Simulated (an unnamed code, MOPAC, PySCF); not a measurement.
Noncovalent pair: CH4 (SMILES C) (first 5 atoms) with C3H8O (SMILES CC(C)O); geometry from B3LYP-D3(BJ)/def2-TZVP, rigid monomers moved along the line of their centres of mass till H3···O9 is 2.98 Å.
(charge 0, multiplicity 1):
```json
[
 {"atom": "C", "x (Å)": "-0.0238", "y (Å)": "0.0860", "z (Å)": "0.2567"},
 {"atom": "H", "x (Å)": "0.5508", "y (Å)": "0.9970", "z (Å)": "0.4247"},
 {"atom": "H", "x (Å)": "-0.0284", "y (Å)": "-0.5165", "z (Å)": "1.1637"},
 {"atom": "H", "x (Å)": "-1.0466", "y (Å)": "0.3504", "z (Å)": "-0.0104"},
 {"atom": "H", "x (Å)": "0.4270", "y (Å)": "-0.4768", "z (Å)": "-0.5603"},
 {"atom": "C", "x (Å)": "1.2666", "y (Å)": "0.7195", "z (Å)": "4.5821"},
 {"atom": "C", "x (Å)": "0.0062", "y (Å)": "-0.0974", "z (Å)": "4.8326"},
 {"atom": "C", "x (Å)": "-1.2595", "y (Å)": "0.6611", "z (Å)": "4.4797"},
 {"atom": "O", "x (Å)": "-0.0007", "y (Å)": "-1.2919", "z (Å)": "4.0401"},
 {"atom": "H", "x (Å)": "1.2718", "y (Å)": "1.6234", "z (Å)": "5.1948"},
 {"atom": "H", "x (Å)": "1.3273", "y (Å)": "1.0100", "z (Å)": "3.5319"},
 {"atom": "H", "x (Å)": "2.1626", "y (Å)": "0.1449", "z (Å)": "4.8320"},
 {"atom": "H", "x (Å)": "-0.0325", "y (Å)": "-0.3751", "z (Å)": "5.8949"},
 {"atom": "H", "x (Å)": "-2.1362", "y (Å)": "0.0348", "z (Å)": "4.6461"},
 {"atom": "H", "x (Å)": "-1.2427", "y (Å)": "0.9572", "z (Å)": "3.4294"},
 {"atom": "H", "x (Å)": "-1.3511", "y (Å)": "1.5586", "z (Å)": "5.0934"},
 {"atom": "H", "x (Å)": "0.8124", "y (Å)": "-1.7792", "z (Å)": "4.2113"}
]
```

Counterpoise-corrected where a basis set is named; no monomer relaxation. Rows marked so take none.

Rows in 3-21G, 6-31G* carry no dispersion term and start afresh at each structure (6-31G* with six Cartesian d functions). The state that PM3, PM7 reach isn't checked; PM7 holds dispersion and hydrogen-bond terms.

The values were computed with the unnamed code (Gaussian orbitals); MOPAC for PM3, PM7 (differences of heats of formation); PySCF for 3-21G rows, 6-31G* rows, the dispersion terms. Each number belongs to the level named beside it.

Other levels give for the interaction energy: PBE/def2-TZVPPD -0.55; B3LYP/def2-TZVPPD 0.02; B3LYP-D3(BJ)/def2-TZVPPD -1.01; wB97M-V/def2-TZVPPD -1.01 kcal/mol.

Task: What do these common cheap choices give for the same quantity: PM3, PM7, HF/3-21G (no counterpoise), HF/6-31G*, HF/6-31G* (no counterpoise), B3LYP/3-21G (no counterpoise), B3LYP/6-31G* (no counterpoise), M06-2X/6-31G* (no counterpoise)?

Result: PM3 -0.43; PM7 -1.07; HF/3-21G (no counterpoise) -1.51; HF/6-31G* 0.02; HF/6-31G* (no counterpoise) -0.66; B3LYP/3-21G (no counterpoise) -2.10; B3LYP/6-31G* (no counterpoise) -1.12; M06-2X/6-31G* (no counterpoise) -1.69 kcal/mol. They span -2.10 to 0.02 kcal/mol.

The unnamed code is an electronic-structure program.
